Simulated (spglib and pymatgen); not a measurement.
Simulated powder pattern, Cu Kα, λ = 1.54184 Å (kinematic, ideal powder, no thermal factors, no anomalous dispersion; the 14 strongest lines at most, above 1 %, up to 2θ = 90°):

| 2θ (°) | I/Imax (%) |
|---|---|
| 11.31 | 11 |
| 26.81 | 24 |
| 28.15 | 100 |
| 28.29 | 16 |
| 30.38 | 16 |
| 31.71 | 56 |
| 36.48 | 20 |
| 45.37 | 23 |
| 45.46 | 9.7 |
| 46.41 | 9.6 |
| 46.88 | 10 |
| 49.19 | 9.2 |
| 57.30 | 17 |
| 58.45 | 14 |

To which candidate does the pattern belong?
A. InSn2I5, I4/mcm (No. 140), a = b = 8.9220 Å, c = 15.6535 Å, α = β = γ = 90.00°
B. InSn2Br5, I4/mcm (No. 140), a = b = 8.3977 Å, c = 14.6189 Å, α = β = γ = 90.00°
C. SnICl, Pnma (No. 62), a = 8.7895 Å, b = 4.4100 Å, c = 10.4283 Å, α = β = γ = 90.00°
D. CsSnI3, P4/mbm (No. 127), a = b = 8.6604 Å, c = 6.3612 Å, α = β = γ = 90.00°

A, InSn2I5, I4/mcm (No. 140), a = b = 8.9220 Å, c = 15.6535 Å, α = β = γ = 90.00°

Other candidates: CsSnI3, DFT-relaxed, Materials Project mp-616378; InSn2Br5, DFT-relaxed, Materials Project mp-23507; SnICl, DFT-relaxed, Materials Project mp-571146.

Coordinates from mp-23417 of the Materials Project (computed, not measured). Worked out with spglib and pymatgen to 0.01 Å.
